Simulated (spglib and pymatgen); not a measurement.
Space group I4/mmm (No. 139); a = 3.4580 Å, b = 3.4580 Å, c = 9.6378 Å, α = 90.00°, β = 90.00°, γ = 90.00°

| atom | site | symmetry | x | y | z |
|---|---|---|---|---|---|
| Ho | 2a | 4/mmm | 0.0000 | 0.0000 | 0.0000 |
| Fe | 4d | -4m2 | 0.0000 | 0.5000 | 0.2500 |
| B | 4e | 4mm | 0.0000 | 0.0000 | 0.3796 |

Question: Expand the sites to the full conventional cell.

Answer: 10 atoms, in fractional coordinates:

```
atom       x       y       z
----  ------  ------  ------
Ho    0.0000  0.0000  0.0000
Ho    0.5000  0.5000  0.5000
Fe    0.0000  0.5000  0.2500
Fe    0.0000  0.5000  0.7500
Fe    0.5000  0.0000  0.2500
Fe    0.5000  0.0000  0.7500
B     0.0000  0.0000  0.3796
B     0.0000  0.0000  0.6204
B     0.5000  0.5000  0.1204
B     0.5000  0.5000  0.8796
```

Structure: Materials Project mp-571500, relaxed with DFT. (spglib and pymatgen; tolerance 0.01 Å.)
